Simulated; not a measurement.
Species: C₂H₃NO₂, SMILES `NC(O)=C=O` (H–N–C–O torsion -97°, N–C–O–H torsion -65°) (charge 0, multiplicity 1).

Problem. Give a relaxed geometry from PBE0-D4/def2-TZVP.

Solution. One answer among several that fit: the end point of this relaxation, one of several conformers (outside a Z-matrix the atoms follow the SMILES, hydrogens last).
Cartesian coordinates (Å) in one orientation:
```xyz
8

N      1.093    -0.277    -0.271
C     -0.240    -0.109     0.116
O     -1.068    -1.203     0.242
C     -0.709     1.082     0.434
O     -1.074     2.151     0.711
H      1.781    -0.301     0.467
H      1.402     0.253    -1.069
H     -1.184    -1.596    -0.630
```
